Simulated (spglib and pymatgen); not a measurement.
# Cs2Lu7CCl18 in R-3

Space group R-3, hexagonal axes (No. 148); a = b = 9.941 Å, c = 27.381 Å, α = β = 90.00°, γ = 120.00°

```
atom  site  symmetry       x       y       z
----  ----  --------  ------  ------  ------
Cs      6c        3.  0.0000  0.0000  0.2222
Lu     18f         1  0.1722  0.2289  0.0515
Lu      3b       -3.  0.0000  0.0000  0.5000
C       3a       -3.  0.0000  0.0000  0.0000
Cl     18f         1  0.2472  0.0460  0.3308
Cl     18f         1  0.1350  0.4383  0.2219
Cl     18f         1  0.2337  0.0568  0.1098
```

Can this crystal be polar, piezoelectric or chiral, and how many independent tensor components has it?


```
Property                                                                                                              Value
------------------------  -------------------------------------------------------------------------------------------------
Point group                                                                                                              -3
Centre of inversion                                                                                                     yes
Chiral (Sohncke) group                                                                                                   no
Spontaneous polarisation                                                                                          forbidden
Dielectric tensor                                                                     2 independent; non-zero ε11, ε22, ε33
Piezoelectric tensor                                                                                               all zero
Elastic tensor            7 independent; non-zero C11, C12, C13, C14, C15, C22, C23, C24, C25, C33, C44, C46, C55, C56, C66
```

(Cartesian frame: a along x, b in the xy plane; Voigt indices.)

The structure is the DFT-relaxed one (GGA, GGA+U or r2SCAN) of Materials Project entry mp-569387. By spglib and pymatgen, symprec 0.01 Å.
